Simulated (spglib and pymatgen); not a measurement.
PrB$_{6}$ has the cubic space group Pm-3m (No. 221), Pearson symbol cP7. Conventional cell: a = b = c = 4.1409 Å, α = β = γ = 90.00°. Pr on 1a is surrounded by 24 B at 3.043 Å. B on 6f is coordinated by 1 B at 1.657 Å and 4 B at 1.756 Å and 4 Pr at 3.043 Å. (Neighbours: up to the widest gap in distance over summed covalent radii, below 1.35, at either atom; cation-cation contacts left out.)

Problem. List the strongest reflections for Cu Kα radiation (λ = 1.54184 Å).

Solution. Simulated powder pattern, Cu Kα, λ = 1.54184 Å (kinematic, ideal powder, no thermal factors, no anomalous dispersion; the 30 strongest lines at most, above 1 %, up to 2θ = 90°):

```
2θ (°)  d (Å)  I/Imax (%)          hkl
------  -----  ----------  -----------
21.46   4.141          63        (100)
30.53   2.928         100        (110)
37.62   2.391          42        (111)
43.72   2.070          21        (200)
49.20   1.852          49        (210)
54.26   1.690          26        (211)
63.55   1.464         9.7        (220)
67.91   1.380          28  (221)+(300)
72.13   1.309          20        (310)
76.26   1.249          13        (311)
80.32   1.195         2.3        (222)
84.33   1.148         8.4        (320)
88.31   1.107          18        (321)
```

Structure: Materials Project mp-12762, relaxed with DFT. By spglib and pymatgen, symprec 0.01 Å.
